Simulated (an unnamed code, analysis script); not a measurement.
Computed results, one entry a study.

```xyz
4
Lattice="3.523 0.000 0.000 0.000 3.523 0.000 0.000 0.000 3.523" Properties=species:S:1:pos:R:3 pbc="T T T" subject="Magnetovolume effects in AlNi3" method="PBE, PAW set soft_1; collinear runs of a cell scaled along its periodic directions, from three starts (and 3 further levels or steps)" program="unnamed code and analysis script 1" settings_of_one_run="cutoff 420 eV, 12×12×12 k-mesh, Fermi-Dirac occupations, smearing width 0.05 eV, starting moments 0 1 1 1 μB" notes="The program’s warnings: stress SCF threshold loose. Both magnetic starts, which share one pattern of signs, end on one state at every size; other orders were not tried. The cell’s shape and the atoms were not relaxed." lowest_run="factor 1.03, initial moments" largest_moment_initial_start="0.0775 μB at 0.82 to 0.296 μB at 1.2" gain_by_magnetism="0.0 to 5.3 meV/atom"
Al    0.000    0.000    0.000
Ni    0.000    1.762    1.762
Ni    1.762    0.000    1.762
Ni    1.762    1.762    0.000
```

Wall times in the study that this comes from, which may hold more runs than are used here (unnamed code, AlNi3, 4 atoms, cutoff 420 eV), on shared hosts:

| run | level | k-mesh | hardware | runs | wall time |
| --- | --- | --- | --- | --- | --- |
| SCF | PBE, spin-polarised | 9×9×9 | 2 threads of Intel Xeon at 2.50GHz (Skylake/Cascade Lake) | 1 | 20 s |
| SCF, from a saved state | PBE, spin-polarised | 11×11×11 | 2 threads of Intel Xeon at 2.50GHz (Skylake/Cascade Lake) | 1 | 16 s |
| SCF | PBE, spin-polarised | 12×12×12 | 1 thread of Intel Xeon at 2.50GHz (Skylake/Cascade Lake) | 18 | 42 to 77 s each |
| SCF | PBE | 12×12×12 | 1 thread of Intel Xeon at 2.50GHz (Skylake/Cascade Lake) | 9 | 13 to 22 s each |

Each time is that of one step. Some steps read the files of earlier runs, which need not all be listed here.

[Logs and program files are shortened in this print: banners, set-up blocks, solver, clock and traceback lines can be left out without a mark of their own.]

[Logs are printed without paths, hosts, clocks, repeated set-up lines and the standing remarks that a program may print on its own settings, such as how far it seeks lower states.]

[Hosts, paths, dates, database ids (printed as entryN), source tags and the programs' standing remarks are cut or masked in the printed files.]
